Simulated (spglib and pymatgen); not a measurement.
Y2Fe17C3 in R-3m

Space group R-3m, hexagonal axes (No. 166); a = b = 8.6445 Å, c = 12.4708 Å, α = β = 90.00°, γ = 120.00°

```tsv
atom	site	symmetry	x	y	z
Y	6c	3m	0.0000	0.0000	0.3421
Fe	9d	.2/m	0.5000	0.5000	0.5000
Fe	18f	.2	0.0000	0.2841	0.0000
Fe	18h	.m	0.5036	0.0072	0.1532
Fe	6c	3m	0.0000	0.0000	0.0952
C	9e	.2/m	0.0000	0.5000	0.0000
```

**Question.** How many optical modes are there at Γ, of which symmetry, and which show in IR and Raman spectra?

**Answer.** Point group -3m, 22 atoms in the primitive cell, 66 modes. Γ = 5A1g + 3A2g + 8Eg + 4A1u + 10A2u + 14Eu. Acoustic: A2u + Eu. IR active: 9A2u + 13Eu. Raman active: 5A1g + 8Eg. Silent: 3A2g + 4A1u. (Labels as in phonopy's character tables, standard setting.)

Coordinates from mp-1190821 of the Materials Project (computed, not measured). Worked out with spglib and pymatgen to 0.01 Å.
